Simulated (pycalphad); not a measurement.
CALPHAD calculation (pycalphad, COST 507 light-alloy database (1999)), 1 atm. The data set is of 1999 and partly superseded.

### Question
How does the equilibrium phase assembly of Li-16.58Al (at.%) change on cooling from 1327 °C to 77 °C?

### Answer
```json
[
 {"T (°C)": "449.7", "phases above": "liquid", "phases below": "AL2LI3 + liquid"},
 {"T (°C)": "334.4", "phases above": "AL2LI3 + liquid", "phases below": "AL4LI9 + liquid"},
 {"T (°C)": "174.8", "phases above": "AL4LI9 + liquid", "phases below": "AL4LI9 + bcc"}
]
```
Changes were sought between steps of 50 K, so a narrower field can be missed.

Database names, with the compositions (at.%) that they take in these runs: AL2LI3: Li 60 Al 40; AL4LI9: Li 69 Al 31.
